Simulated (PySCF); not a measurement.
Gas-phase reaction: 3 SiHCl₃ + 2 SiH₃ = SiHCl + 4 SiH₂Cl₂

Method: PySCF energies (xtb for GFN2) plus ideal-gas RRHO corrections (1 bar). † marks an energy on the PBE0/def2-TZVP geometry and frequencies; other levels use their own. 6-31G* has spherical d functions here. Open shells (unrestricted): SiH₃ (multiplicity 2); the rest are closed-shell singlets. GFN2 has no spin-polarisation term. B3LYP is the form with VWN-RPA correlation. SiHCl: computed as isolated molecules; such fragments, hydroxides, amides, oligomers or adducts are transient or little studied in the gas. The harmonic model lacks anharmonicity and excited electronic states, which grow with temperature; levels with a mode under 35 cm⁻¹ are left out.

| level | ΔE electronic, kJ | ΔH°(298 K), kJ | ΔS°(298 K), J/K | ΔG°(1600 K), kJ |
|---|---|---|---|---|
| B3LYP/6-31G* | -133 | -125 | 23 | -149 |
| GFN2-xTB | -271 | -268 | 14 | -281 |
| M06-2X/def2-TZVP† | -123 | -116 | 22 | -139 |
| PBE0/def2-QZVP† | -105 | -98 | 22 | -121 |
| LDA/def2-TZVP† | -112 | -105 | 22 | -128 |
ΔH° is lowest at GFN2-xTB and highest at PBE0/def2-QZVP†. No reference value is set beside these.
